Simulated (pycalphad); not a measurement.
**Phase fractions of W-19.9Ti (at.%)**

CALPHAD calculation (pycalphad, COST 507 light-alloy database (1999)), 1 atm. The data set is of 1999 and partly superseded. Amounts are mole fractions of atoms. Kinetics are ignored, which matters at the lower temperatures.

```tsv
T (°C)	liquid	bcc	hcp
3202	1.000	-	-
3052	?	?	-
2902	0.276	0.724	-
2752	0.158	0.842	-
2602	?	?	-
2452	0.007	0.993	-
502	-	1.000	-
352	-	0.968	0.032
```

Some entries are withheld; supply them.


- 3052, liquid: 0.533
- 3052, bcc: 0.467
- 2602, liquid: 0.081
- 2602, bcc: 0.919
